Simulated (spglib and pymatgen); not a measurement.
YPt2: cubic, a = 7.6508 Å, b = 7.6508 Å, c = 7.6508 Å, α = 90.00°, β = 90.00°, γ = 90.00°.

### Question
Compute d for (101) and (3 0 -1) and their interplanar angle.

### Answer
d(101) = 5.410 Å, d(3 0 -1) = 2.419 Å, angle between normals 63.4°; both lie in the zone [010].

### Question
Compute d for (203) and (-2 -1 3) and their interplanar angle.

### Answer
d(203) = 2.122 Å, d(-2 -1 3) = 2.045 Å, angle between normals 68.2°; both lie in the zone [3 -12 -2].

### Question
Compute d for (102) and (023) and their interplanar angle.

### Answer
d(102) = 3.422 Å, d(023) = 2.122 Å, angle between normals 41.9°; both lie in the zone [-4 -3 2].

Coordinates from mp-2674 of the Materials Project (computed, not measured). (spglib and pymatgen; tolerance 0.01 Å.)
